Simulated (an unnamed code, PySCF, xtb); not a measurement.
Stretching the C2–F1 bond in CHF3 (SMILES FC(F)F) (multiplicity 1 held, fragments rigid). Energies count from the point at 1.340 Å.
Geometry at that point (charge 0, multiplicity 1):
```xyz
5

F      1.11385    -0.58534    -0.10254
C      0.00642     0.02741     0.33827
F     -1.05857    -0.68586    -0.05316
F     -0.06256     1.24010    -0.22813
H      0.02705     0.11545     1.42478
```

R- and RO- levels are restricted; in cc, def2 and unpolarised 6-31G sets they are followed outwards from rest. Left out are points that failed, MP2 points that dive below the minimum, coupled-cluster points behind a jump of the amplitudes or a sharp parting from full CI or MRCI, small-basis points behind a change of solution, and semi-empirical points at long bonds. Levels need not reach the same state.

Frozen-core correlation. Rows in 6-31G* carry no dispersion term and start afresh at each structure (6-31G* with six Cartesian d functions). MP2/6-31G* freezes PySCF's default core.

The values were computed with the unnamed code; PySCF for 6-31G* rows; xtb for the GFN methods. Each number belongs to the level named beside it. The GFN methods have no spin term and hold the electronic entropy of 300 K.

Energies in kcal/mol.

| R (Å) | GFN2-xTB | R-HF/6-31G* | R-PBE/cc-pVTZ | R-MP2/6-31G* | R-MP2/cc-pVTZ |
|---|---|---|---|---|---|
| 1.072 | 52.2 | 56.9 | 62.8 | 67.3 | 59.2 |
| 1.206 | 7.9 | 7.6 | 12.2 | 12.6 | 10.0 |
| 1.340 | 0.0 | 0.0 | 0.0 | 0.0 | 0.0 |
| 1.474 | 6.6 | 11.1 | 4.6 | 6.2 | 7.4 |
| 1.608 | 18.4 | 29.9 | 16.1 | ? | 21.9 |
| 1.809 | 38.2 | 62.1 | 37.1 | 46.5 | 47.4 |
| 2.010 | 56.9 | 92.9 | 57.6 | 71.8 | 72.0 |
| 2.345 | 82.2 | 136.2 | 85.8 | ? | 106.2 |
| 2.680 | 98.4 | 170.0 | 105.8 | 132.0 | 131.5 |
| 3.083 | 108.1 | 200.7 | 121.4 | 149.6 | 151.5 |
| 3.619 | left out | 228.1 | 133.1 | 154.1 | 163.2 |
| 4.289 | left out | 246.4 | 140.1 | ? | 159.2 |

What belongs in the gaps?


- 2.345, R-MP2/6-31G*: 107.0
- 4.289, R-MP2/6-31G*: 139.9
- 1.608, R-MP2/6-31G*: 20.5

Doubts at one or more of the structures used: a restricted determinant that unrestricted orbitals would lower (R-HF/6-31G*, R-PBE/cc-pVTZ, R-MP2/6-31G*, R-MP2/cc-pVTZ).
